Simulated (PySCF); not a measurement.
Zr(OH)3(NH2) (H₅NO₃Zr), SMILES [NH2][Zr]([OH])([OH])[OH], multiplicity 1.

The structure is a stationary point at B3LYP-D3(BJ)/def2-SVP. The spin state was assumed, not searched. The structure was generated by enumeration; whether it is a known compound was not checked. The def2 effective core potentials stand for the cores of Zr; spin–orbit coupling is left out. The values are those of a single conformer.

Two levels are set side by side: PBE/def2-TZVP (PySCF) and HF/def2-TZVP (PySCF). Same geometry, gas phase. Differences are taken from unrounded values.

```tsv
quantity	HF	PBE	PBE minus HF
orbital gap (eV)	12.16	4.81	-7.35
highest occupied level (eV)	-10.32	-5.49	4.83
lowest empty level (eV)	1.84	-0.68	-2.52
dipole moment (D)	0.55	0.44	-0.11
mean polarisability (bohr³)	48.6	61.9	13.2
```

PBE's occupied levels lie high since its potential decays too fast outside the molecule; exact exchange lowers them and widens the gap. PBE's more diffuse valence density responds more strongly to a field. Differences between two approximate levels are no errors against the true value.

Rough cost on one machine, each run with all the roots and properties that it gave: HF against PBE about 1/3.
